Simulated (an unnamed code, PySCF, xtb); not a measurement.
Dissociation curve of NaH, singlet.

Levels of theory: RKS-M06-2X/6-31G* = PySCF 2.14.0 with restricted M06-2X/6-31G*, spherical d; GFN1-xTB (xtb); FCI = unnamed code with full CI/cc-pVQZ, frozen core.

Total energies in hartree (comparable only within one method and basis):

```tsv
R / Å	RKS-M06-2X/6-31G*	GFN1-xTB	FCI
1.42	-162.76640	-0.80160	-162.39051
1.51	-162.78091	-0.80966	-162.40621
1.63	-162.79292	-0.81450	-162.41957
1.69	-162.79654	-0.81537	-162.42377
1.77	-162.79947	-0.81549	-162.42741
1.80	-162.80009	-0.81529	-162.42830
1.89	-162.80072	-0.81411	-162.42968
1.95	-162.80027	-0.81289	-162.42974
2.02	-162.79905	-0.81108	-162.42911
2.05	-162.79834	-0.81019	-162.42864
2.23	-162.79230	-0.80354	-162.42408
2.37	-162.78622	-0.79737	-162.41916
2.56	-162.77703	-0.78833	-162.41157
2.86	-162.76200	-0.77292	-162.39921
3.12	-162.74943	-0.75851	-162.38922
3.45	-162.73469	-0.73934	-162.37847
3.78	-162.72152	-0.72007	-162.37039
4.21	-162.70687	-0.69631	-162.36392
4.64	-162.69508	-0.67556	-162.36082
5.18	-162.68358	-0.65533	-162.35931
5.63	-162.67605	-0.64360	-162.35885
6.67	-162.66437	-0.62992	-162.35859
7.55	-162.65894	—	-162.35857
```

Dashes: no converged value, or the column stops at the first point that the program doubted or that broke a chosen test of continuity, which isn't proof of a fault.

The restricted form behind RKS-M06-2X/6-31G* keeps the bonding electrons paired and can't separate into open-shell fragments.
